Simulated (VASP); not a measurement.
**ZrNi2: cell size against the level of theory**

How close do the usual functionals, with and without dispersion, come to the cell of ZrNi2? The levels: PBEsol, LDA, PBE, r2SCAN and PBEsol + D3(BJ). The start is a cell from a database of measured crystal structures.

Calculated with VASP 6.6.1; PBEsol, spin-polarised from a ferromagnetic start; plane waves and PAW (Zr_sv, Ni), in the first sound run; inputs show where later runs differ.

Most raw output is cut from this account.

## (1) Starting point

Before any relaxation, the start is as follows. Symmetry: Fd-3m, No. 227, cubic system. Conventional cell: a = 6.915 Å, b = 6.915 Å, c = 6.915 Å, α = 90.00°, β = 90.00°, γ = 90.00°. Zr has 12 Ni at 2.87 Å and 4 Zr at 2.99 Å nearest. Ni has 6 Ni at 2.44 Å and 6 Zr at 2.87 Å nearest. Farther neighbours are not listed.

Coordinates:

```cif
data_structure
_symmetry_space_group_name_H-M 'P 1'
_symmetry_Int_Tables_number 1
_cell_length_a 4.8900
_cell_length_b 4.8900
_cell_length_c 4.8900
_cell_angle_alpha 60.000
_cell_angle_beta 60.000
_cell_angle_gamma 60.000
_cell_volume 82.68
loop_
_atom_site_label
_atom_site_type_symbol
_atom_site_fract_x
_atom_site_fract_y
_atom_site_fract_z
_atom_site_occupancy
Zr1 Zr 0.00000 0.00000 0.00000 1
Zr2 Zr 0.25000 0.25000 0.25000 1
Ni3 Ni 0.62500 0.62500 0.62500 1
Ni4 Ni 0.12500 0.62500 0.62500 1
Ni5 Ni 0.62500 0.62500 0.12500 1
Ni6 Ni 0.62500 0.12500 0.62500 1
```

## (2) Relaxation with PBEsol

Properties are meant for the cell that this level of theory prefers, so cell and atoms are relaxed first (ISIF = 3) until forces and stress are small; EDIFFG sets the threshold. PBEsol restores the gradient expansion of exchange and is tuned for the cells of solids.

INCAR

```
SYSTEM = ZrNi2
PREC = Accurate
ENCUT = 520
EDIFF = 1E-06
NELM = 100
ISMEAR = -1
SIGMA = 0.05
LREAL = .FALSE.
ALGO = Normal
GGA = PS
NBANDS = 45
ISPIN = 2
MAGMOM = 0 0 1 1 1 1
LASPH = .TRUE.
LMAXMIX = 4
LORBIT = 11
LWAVE = .FALSE.
LCHARG = .FALSE.
KPAR = 2
IBRION = 2
NSW = 60
ISIF = 3
EDIFFG = -0.01
```

POSCAR

```
ZrNi2
1.0
    0.0000000000      3.4577500000      3.4577500000
    3.4577500000      0.0000000000      3.4577500000
    3.4577500000      3.4577500000      0.0000000000
Zr Ni
2 4
Direct
    0.0000000000      0.0000000000      0.0000000000
    0.2500000000      0.2500000000      0.2500000000
    0.6250000000      0.6250000000      0.6250000000
    0.1250000000      0.6250000000      0.6250000000
    0.6250000000      0.6250000000      0.1250000000
    0.6250000000      0.1250000000      0.6250000000
```

KPOINTS

```
Automatic mesh
0
Gamma
6 6 6
0 0 0
```

The projector-augmented-wave data sets are Zr_sv and Ni (PBE family, release 64).

Launch:

```console
mpirun -np 2 vasp_std
```

Run time: 1.9 min. Hardware: 2 MPI ranks of AMD EPYC 9R45, shared host; peak memory 0.54 GiB; 3.5 min of CPU time.

The moments of the start collapse, so the state is non-magnetic; other starts or orders were not tried. The k-mesh is coarse for a metal. The PAW data sets were made with PBE, which is usual practice but a small mismatch for other functionals. The run keeps the 48 symmetry operations of its start, so it cannot find a distortion of lower symmetry.

The steps of the relaxation:

```csv
step,energy less that of the first step (eV),largest force (eV/Å),pressure (GPa),volume (Å³)
1,0.0000,0.0000,-3.16,82.68
2,0.0055,0.0000,4.06,79.47
3,-0.0155,0.0000,-0.03,81.17
```

```
conventional cell, symmetrised  before  after  change
                         a (Å)   6.915  6.873  -0.6 %
                         b (Å)   6.915  6.873  -0.6 %
                         c (Å)   6.915  6.873  -0.6 %
              volume (Å³/atom)   13.78  13.53  -1.8 %
```

The relaxed structure:

```xyz
6
Lattice="0.0000 3.4365 3.4365 3.4365 0.0000 3.4365 3.4365 3.4365 0.0000" Properties=species:S:1:pos:R:3 pbc="T T T"
Zr    0.0000    0.0000    0.0000
Zr    1.7183    1.7183    1.7183
Ni    4.2957    4.2957    4.2957
Ni    4.2957    2.5774    2.5774
Ni    2.5774    2.5774    4.2957
Ni    2.5774    4.2957    2.5774
```

This step gave:

| Property | Result |
| --- | --- |
| electrons | 64 |
| bands | 45 |
| irreducible k-points | 16 |
| symmetry operations | 48 |
| free energy (TOTEN) | -45.38 eV |
| energy at zero smearing | -45.35 eV |
| Fermi energy | 10.44 eV |
| pressure | -0.02570 GPa |
| metallic | yes |
| SCF cycles over all ionic steps | 40 |

The spin moment in the PAW sphere vanishes on all atoms.

It ends with forces that vanish by symmetry and a pressure of -0.03 GPa. The volume lies -1.8 % from that of the database's start, which holds the thermal and zero-point expansion of its experiment. The conventional cell has a = 6.873 Å.

## (3) Relaxation with LDA

This step: LDA, spin-polarised from a ferromagnetic start; plane waves and PAW (Zr_sv, Ni) (VASP 6.6.1).

LDA, the lowest rung, knows the local density alone.

INCAR: that of step 2 with these lines changed.

```diff
@@ -9,3 +9,3 @@
 ALGO = Normal
-GGA = PS
+GGA = CA
 NBANDS = 45
```

POSCAR is that of step 2.

KPOINTS is that of step 2.

Launch:

```console
mpirun -np 2 vasp_std
```

Wall time 2.1 min (2 MPI ranks); peak memory 0.44 GiB.

The PAW data sets were made with PBE, though LDA sets exist; this is a small mismatch.

Step by step:

```
step  energy less that of the first step (eV)  largest force (eV/Å)  pressure (GPa)  volume (Å³)
   1                                   0.0000                0.0000           -8.24        82.68
   2                                   0.0723                0.0000           13.06        74.49
   3                                  -0.0998                0.0000           -0.14        79.00
   4                                  -0.0998                0.0000            0.08        78.93
```

| conventional cell, symmetrised | before | after | change |
| --- | --- | --- | --- |
| a (Å) | 6.915 | 6.809 | -1.5 % |
| b (Å) | 6.915 | 6.809 | -1.5 % |
| c (Å) | 6.915 | 6.809 | -1.5 % |
| volume (Å³/atom) | 13.78 | 13.15 | -4.5 % |

The relaxed structure:

```cif
data_structure
_symmetry_space_group_name_H-M 'P 1'
_symmetry_Int_Tables_number 1
_cell_length_a 4.8148
_cell_length_b 4.8148
_cell_length_c 4.8148
_cell_angle_alpha 60.000
_cell_angle_beta 60.000
_cell_angle_gamma 60.000
_cell_volume 78.93
loop_
_atom_site_label
_atom_site_type_symbol
_atom_site_fract_x
_atom_site_fract_y
_atom_site_fract_z
_atom_site_occupancy
Zr1 Zr 0.00000 0.00000 0.00000 1
Zr2 Zr 0.25000 0.25000 0.25000 1
Ni3 Ni 0.62500 0.62500 0.62500 1
Ni4 Ni 0.12500 0.62500 0.62500 1
Ni5 Ni 0.62500 0.62500 0.12500 1
Ni6 Ni 0.62500 0.12500 0.62500 1
```

Numbers from this step:

```yaml
free_energy_toten: -47.81 eV
energy_at_zero_smearing: -47.78 eV
fermi_energy: 10.66 eV
pressure: 0.08108 GPa
scf_cycles_over_all_ionic_steps: 48
```

It ends at 13.15 Å³/atom, -4.5 % from the start, with 0.08 GPa left. The conventional cell has a = 6.809 Å.

## (4) Relaxation with PBE

This step: PBE, spin-polarised from a ferromagnetic start; plane waves and PAW (Zr_sv, Ni) (VASP 6.6.1).

PBE, the usual starting point, adds the gradient of the density.

INCAR: that of step 3 with these lines changed.

```diff
@@ -9,3 +9,3 @@
 ALGO = Normal
-GGA = CA
+GGA = PE
 NBANDS = 45
```

POSCAR is that of step 3.

KPOINTS is that of step 3.

Launch:

```console
mpirun -np 2 vasp_std
```

Wall time 2.2 min (2 MPI ranks); peak memory 0.53 GiB; 3.9 min of CPU time.

The steps of the relaxation:

| step | energy less that of the first step (eV) | largest force (eV/Å) | pressure (GPa) | volume (Å³) |
| --- | --- | --- | --- | --- |
| 1 | 0.0000 | 0.0000 | 4.24 | 82.68 |
| 2 | 0.0092 | 0.0000 | -4.38 | 87.12 |
| 3 | -0.0252 | 0.0000 | 0.06 | 84.68 |

```
conventional cell, symmetrised  before  after  change
                         a (Å)   6.915  6.971  +0.8 %
                         b (Å)   6.915  6.971  +0.8 %
                         c (Å)   6.915  6.971  +0.8 %
              volume (Å³/atom)   13.78  14.11  +2.4 %
```

The relaxed structure:

```
Zr Ni
1.0
     0.00000    3.48534    3.48534
     3.48534    0.00000    3.48534
     3.48534    3.48534    0.00000
Zr Ni
2 4
Direct
  0.00000 0.00000 0.00000
  0.25000 0.25000 0.25000
  0.62500 0.62500 0.62500
  0.12500 0.62500 0.62500
  0.62500 0.62500 0.12500
  0.62500 0.12500 0.62500
```

It ends at 14.11 Å³/atom, +2.4 % from the start, with 0.06 GPa left. The conventional cell has a = 6.971 Å.

## (5) Relaxation with r2SCAN

This step: r2SCAN, spin-polarised from a ferromagnetic start; plane waves and PAW (Zr_sv, Ni) (VASP 6.6.1).

r2SCAN adds the kinetic-energy density, costs more than a GGA and is run with LASPH.

INCAR: that of step 4 with these lines changed.

```diff
@@ -9,3 +9,4 @@
 ALGO = Normal
-GGA = PE
+METAGGA = R2SCAN
+LASPH = .TRUE.
 NBANDS = 45
@@ -13,3 +14,2 @@
 MAGMOM = 0 0 1 1 1 1
-LASPH = .TRUE.
 LMAXMIX = 4
```

POSCAR is that of step 4.

KPOINTS is that of step 4.

Launch:

```console
mpirun -np 2 vasp_std
```

Run time: 3.1 min. Hardware: 2 MPI ranks; peak memory 0.56 GiB; 5.9 min of CPU time.

Little changed from the start: no atom moved by 0.005 Å and no cell edge by 0.1 %.

It ends at 13.78 Å³/atom, under 0.05 % from the start, with -0.11 GPa left. The conventional cell has a = 6.915 Å.

## (6) Relaxation with PBEsol + D3(BJ)

This step: PBEsol with D3(BJ), spin-polarised from a ferromagnetic start; plane waves and PAW (Zr_sv, Ni) (VASP 6.6.1).

A dispersion term adds the long-range attraction that semilocal functionals lack. D3 with Becke-Johnson damping keeps a finite attraction at short range.

INCAR: that of step 5 with these lines changed.

```diff
@@ -9,4 +9,4 @@
 ALGO = Normal
-METAGGA = R2SCAN
-LASPH = .TRUE.
+GGA = PS
+IVDW = 12
 NBANDS = 45
@@ -14,2 +14,3 @@
 MAGMOM = 0 0 1 1 1 1
+LASPH = .TRUE.
 LMAXMIX = 4
```

POSCAR is that of step 5.

KPOINTS is that of step 5.

Launch:

```console
mpirun -np 2 vasp_std
```

It took 2 min on 2 MPI ranks; peak memory 0.56 GiB.

Dispersion corrections of this kind ignore metallic screening and tend to overbind metals.

It ends at 13.09 Å³/atom, -5.0 % from the start, with -0.12 GPa left. The conventional cell has a = 6.798 Å. Against plain PBEsol, the dispersion term moves a by -1.1 %.

## (7) The cells as a table

This step: relaxed cells at several levels; plane waves and PAW (VASP 6.6.1).

Derived from the runs above.

Lengths are those of the conventional cell; cost is the wall time of each run, as given at its step, times its ranks, without the set-up around it. Results by level, by row:

```
          level  volume (Å³/atom)  change from the start (%)  a (Å)  largest site moment (μB)  cost (core minutes)
         PBEsol             13.53                       -1.8  6.873                         0                 3.87
            LDA             13.15                       -4.5  6.809                         0                 4.23
            PBE             14.11                        2.4  6.971                         0                  4.4
         r2SCAN             13.78                          0  6.915                     0.001                 6.17
PBEsol + D3(BJ)             13.09                         -5  6.798                         0                  4.1
```

## (8) Outcome

| Item | Value |
| --- | --- |
| volume, PBEsol | 13.53 Å³/atom |
| volume, LDA | 13.15 Å³/atom |
| volume, PBE | 14.11 Å³/atom |
| volume, r2SCAN | 13.78 Å³/atom |
| volume, PBEsol + D3(BJ) | 13.09 Å³/atom |

What this shows: For ZrNi2 the levels give volumes between 13.09 Å³/atom (PBEsol + D3(BJ)) and 14.11 Å³/atom (PBE), a spread of 7.8 %, while the cost of the finished runs spans a factor of 1.6. Against the volume of the start, a cell from experiment, r2SCAN comes nearest (under 0.05 %) and PBEsol + D3(BJ) lies farthest (-5.0 %); thermal expansion is in that cell alone. Within 2 % of it: PBEsol and r2SCAN. The costs hold the number of ionic steps as well as the price of the functional. All runs lost the moments they were started with, so they describe a non-magnetic state; an order that doesn't fit this cell would change the volume. Adding D3(BJ) to PBEsol changes the volume by -3.2 % (a by -1.1 %). Pairwise corrections of the D and TS kind ignore the screening in a metal, so they may overbind here. Within 0.02 Å all end in space group Fd-3m; the runs can't lower the symmetry of the start. The k-sampling is coarse for a metal, so the Fermi level, moments, pressures and the shape of the cell carry errors. Only the typed magnetic starts were tried, so the magnetic ground state may differ and with it the other results. Each is a single relaxation on the plane waves of the start cell, so larger changes of volume carry a basis-set error that was not tested here. Zero-point and thermal expansion are not included.

[Lines on the potential files, build, host, timing and source positions are cut from VASP's logs without a mark.]

[Logs are printed without paths, hosts, clocks, repeated set-up lines and the standing remarks that a program may print on its own settings, such as how far it seeks lower states.]

[Hosts, paths, dates, database ids (printed as entryN), source tags and the programs' standing remarks are cut or masked in the printed files.]

[A measured line is paired with the nearest computed mode of its activity, which favours agreement.]

[In band tables of VASP the shares of atoms and orbitals are scaled to a sum of 1 inside the atoms' spheres.]
